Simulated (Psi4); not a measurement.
H₅Si₂, charge -1, singlet, at a GFN2-xTB geometry (a gas-phase anion, which may not be bound at this level), with bond 4-1 at 1.3 times its length. Base run: HF/def2-SVP (Psi4).

Psi4 was given this input:
```
memory 2 GB

molecule mol {
-1 1
Si   -0.009761    0.207190    1.165552
Si    0.007602   -0.113785   -1.036668
H    -1.128046   -0.649014    1.687229
H     1.469646   -0.860965    1.860313
H     0.030934   -1.293999   -1.967317
H    -1.163634    0.607094   -1.618711
H     1.162724    0.642714   -1.605561
}

set {
  basis def2-svp
  reference rhf
}

energy('scf')
print_variables()
```

Variants of this job, named by their change:

```csv
change,ΔE vs base (mEh),SCF cycles,basis functions
base,0.000,8,61
cholesky_tolerance = 1e-6 (with scf_type cd),0.061,8,61
soscf = true,0.000,5,61
scf_type = dfdirj+link,-0.152,8,61
e_convergence = 1e-8,0.000,9,61
e_convergence = 1e-10,0.000,11,61
scf_type = dfdirj+cosx,-0.115,9,61
guess = sapgau,0.000,8,61
df_basis_scf = cc-pvqz-jkfit,0.072,8,61
scf_type = direct,0.055,10,61
cholesky_tolerance = 1e-3 (with scf_type cd),2.383,8,61
scf_initial_accelerator = ediis,0.000,8,61
guess = sap,0.000,8,61
```

A gas-phase anion may not be bound at this level; its values then depend on the basis.
